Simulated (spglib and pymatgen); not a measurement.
```
Sr2LiOsO6
1.0
    0.00000     3.96577     3.96577
    3.96577     0.00000     3.96577
    3.96577     3.96577     0.00000
Li Sr Os O
1 2 1 6
Direct
  0.50000   0.50000   0.50000
  0.25000   0.25000   0.25000
  0.75000   0.75000   0.75000
  0.00000   0.00000   0.00000
  0.76011   0.23989   0.23989
  0.23989   0.76011   0.76011
  0.23989   0.76011   0.23989
  0.76011   0.23989   0.76011
  0.23989   0.23989   0.76011
  0.76011   0.76011   0.23989
```

**Question.** Give the reciprocal lattice vectors (with 2π) and the volume of the Brillouin zone.

**Answer.** rows in 1/Å:
```
-0.7922   0.7922   0.7922
 0.7922  -0.7922   0.7922
 0.7922   0.7922  -0.7922
```

Zone volume 1.989 Å⁻³.

**Question.** How many irreducible k-points remain of a Γ-centred 7×7×7 mesh, with time reversal?

**Answer.** 20 of 343.

Coordinates from mp-1205568 of the Materials Project (computed, not measured). By spglib and pymatgen, symprec 0.01 Å.
